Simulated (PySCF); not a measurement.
Gas-phase reaction: 3 H₃SiSiCl₃ → 5 SiHCl + 2 Cl₂ + SiH₄

Method: PySCF energies plus ideal-gas RRHO corrections (1 bar). † marks an energy on the PBE0/def2-TZVP geometry and frequencies; other levels use their own. MP2 freezes the core. All species are closed-shell singlets. B3LYP is the form with VWN-RPA correlation. H₃SiSiCl₃, SiHCl: computed as isolated molecules; such fragments, hydroxides, amides, oligomers or adducts are transient or little studied in the gas. MP2 isn't extrapolated to the basis-set limit; its ΔH°(298 K) is 1746.1 kJ in def2-SVP and 1772.8 kJ in def2-TZVPP. The harmonic model lacks anharmonicity and excited electronic states, which grow with temperature; levels with a mode under 35 cm⁻¹ are left out. Internal rotation in H₃SiSiCl₃ is treated as a harmonic vibration of one conformer, which makes the entropy rough.

```json
[
 {"level": "B3LYP/def2-TZVP†", "ΔE electronic, kJ": "1581", "ΔH°(298 K), kJ": "1539", "ΔS°(298 K), J/K": "777", "ΔG°(1200 K), kJ": "648"},
 {"level": "HF/def2-TZVP†", "ΔE electronic, kJ": "1647", "ΔH°(298 K), kJ": "1604", "ΔS°(298 K), J/K": "777", "ΔG°(1200 K), kJ": "713"},
 {"level": "M06-2X/def2-TZVP†", "ΔE electronic, kJ": "1688", "ΔH°(298 K), kJ": "1646", "ΔS°(298 K), J/K": "777", "ΔG°(1200 K), kJ": "755"},
 {"level": "MP2/def2-SVP†", "ΔE electronic, kJ": "1789", "ΔH°(298 K), kJ": "1746", "ΔS°(298 K), J/K": "777", "ΔG°(1200 K), kJ": "855"},
 {"level": "PBE/def2-TZVP†", "ΔE electronic, kJ": "1653", "ΔH°(298 K), kJ": "1610", "ΔS°(298 K), J/K": "777", "ΔG°(1200 K), kJ": "719"},
 {"level": "PBE0/def2-QZVP†", "ΔE electronic, kJ": "1728", "ΔH°(298 K), kJ": "1686", "ΔS°(298 K), J/K": "777", "ΔG°(1200 K), kJ": "795"},
 {"level": "PBE0/def2-TZVP", "ΔE electronic, kJ": "1737", "ΔH°(298 K), kJ": "1694", "ΔS°(298 K), J/K": "777", "ΔG°(1200 K), kJ": "803"},
 {"level": "LDA/def2-TZVP†", "ΔE electronic, kJ": "1830", "ΔH°(298 K), kJ": "1788", "ΔS°(298 K), J/K": "777", "ΔG°(1200 K), kJ": "897"},
 {"level": "ωB97M-V/def2-TZVP†", "ΔE electronic, kJ": "1684", "ΔH°(298 K), kJ": "1642", "ΔS°(298 K), J/K": "777", "ΔG°(1200 K), kJ": "751"},
 {"level": "ωB97X-V/def2-TZVP†", "ΔE electronic, kJ": "1777", "ΔH°(298 K), kJ": "1734", "ΔS°(298 K), J/K": "777", "ΔG°(1200 K), kJ": "844"}
]
```
ΔH° is lowest at B3LYP/def2-TZVP† and highest at LDA/def2-TZVP†. No reference value is set beside these.
